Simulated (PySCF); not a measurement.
Gas-phase reaction: 2 BH₂F = BHF₂ + H + BH₂

Energies from PySCF, thermal terms from the rigid-rotor harmonic-oscillator model, ideal gas at 1 bar. S°(298 K) at PBE0/def2-TZVP differs from the NASA 1993 table for BH₂ (+14 J/mol/K); whether the harmonic model or the table's entry is off was not settled. † marks an energy on the PBE0/def2-TZVP geometry and frequencies. Open shells (unrestricted): H (multiplicity 2), BH₂ (multiplicity 2); the rest are closed-shell singlets. BH₂F: computed as isolated molecules; such fragments, hydroxides, amides, oligomers or adducts are transient or little studied in the gas. The harmonic model lacks anharmonicity and excited electronic states, which grow with temperature; levels with a mode under 35 cm⁻¹ are left out.

| level | ΔE electronic, kJ | ΔH°(298 K), kJ | ΔS°(298 K), J/K | ΔG°(1200 K), kJ |
|---|---|---|---|---|
| HF/def2-TZVP† | 348 | 322 | 108 | 179 |
| M06-2X/def2-TZVP† | 444 | 417 | 108 | 274 |
| PBE0/def2-QZVP† | 434 | 407 | 108 | 264 |
| ωB97M-V/def2-TZVP† | 454 | 428 | 108 | 285 |
| ωB97X-V/def2-TZVP† | 452 | 425 | 108 | 282 |
ΔH° is lowest at HF/def2-TZVP† and highest at ωB97M-V/def2-TZVP†. No reference value is set beside these.
